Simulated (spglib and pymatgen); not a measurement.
## Ho2TeO2: a form to analyse

```cif
data_Ho4O4Te2
_chemical_formula_sum 'Ho4 Te2 O4'
_space_group_name_H-M_alt 'I4/mmm'
_space_group_IT_number 139
_space_group_name_Hall '-I 4 2'
_cell_length_a 3.89380
_cell_length_b 3.89380
_cell_length_c 12.37615
_cell_angle_alpha 90.000
_cell_angle_beta 90.000
_cell_angle_gamma 90.000
loop_
_atom_site_label
_atom_site_type_symbol
_atom_site_symmetry_multiplicity
_atom_site_Wyckoff_symbol
_atom_site_fract_x
_atom_site_fract_y
_atom_site_fract_z
_atom_site_occupancy
Ho1 Ho 4 e 0.00000 0.00000 0.33673 1
Te1 Te 2 a 0.00000 0.00000 0.00000 1
O1 O 4 d 0.00000 0.50000 0.25000 1
```

Task: List the strongest reflections for Cu Kα radiation (λ = 1.54184 Å).

Result: Simulated powder pattern, Cu Kα, λ = 1.54184 Å (kinematic, ideal powder, no thermal factors, no anomalous dispersion; the 30 strongest lines at most, above 1 %, up to 2θ = 90°):

| 2θ (°) | d (Å) | I/Imax (%) | hkl |
|---|---|---|---|
| 14.31 | 6.188 | 3.2 | (002) |
| 23.96 | 3.714 | 2.0 | (101) |
| 31.60 | 2.832 | 100 | (103) |
| 32.52 | 2.753 | 40 | (110) |
| 43.89 | 2.063 | 8.8 | (006) |
| 44.02 | 2.057 | 1.9 | (114) |
| 46.65 | 1.947 | 20 | (200) |
| 55.68 | 1.651 | 23 | (116) |
| 57.44 | 1.604 | 37 | (213) |
| 65.98 | 1.416 | 11 | (206) |
| 68.11 | 1.377 | 6.2 | (220) |
| 72.96 | 1.297 | 8.9 | (109) |
| 77.02 | 1.238 | 7.8 | (303) |
| 77.52 | 1.231 | 7.0 | (310) |
| 84.64 | 1.145 | 5.6 | (226) |

Coordinates from mp-1178173 of the Materials Project (computed, not measured). Worked out with spglib and pymatgen to 0.01 Å.
